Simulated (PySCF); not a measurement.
Gas-phase reaction: 4 SiHCl3 + H2 ⇌ 2 H3SiSiCl3 + 3 Cl2

Computed with PySCF and rigid-rotor harmonic-oscillator thermochemistry at 1 bar. † marks an energy on the PBE0/def2-TZVP geometry and frequencies; other levels use their own. All species are closed-shell singlets. H3SiSiCl3: computed as isolated molecules; such fragments, hydroxides, amides, oligomers or adducts are transient or little studied in the gas.

LDA/def2-TZVP† gives ΔH°(298 K) = 1004 kJ.

Problem. What do PBE/def2-SVP, PBE/def2-TZVP†, ωB97M-V/def2-TZVP† give?

Solution. PBE/def2-SVP: 993 kJ; PBE/def2-TZVP†: 982 kJ; ωB97M-V/def2-TZVP†: 1070 kJ. For scale, ΔH°(298 K) is 1004 kJ at this level, 1070 kJ at ωB97M-V/def2-TZVP†, and runs from 809 to 1138 kJ over the 19 levels computed.
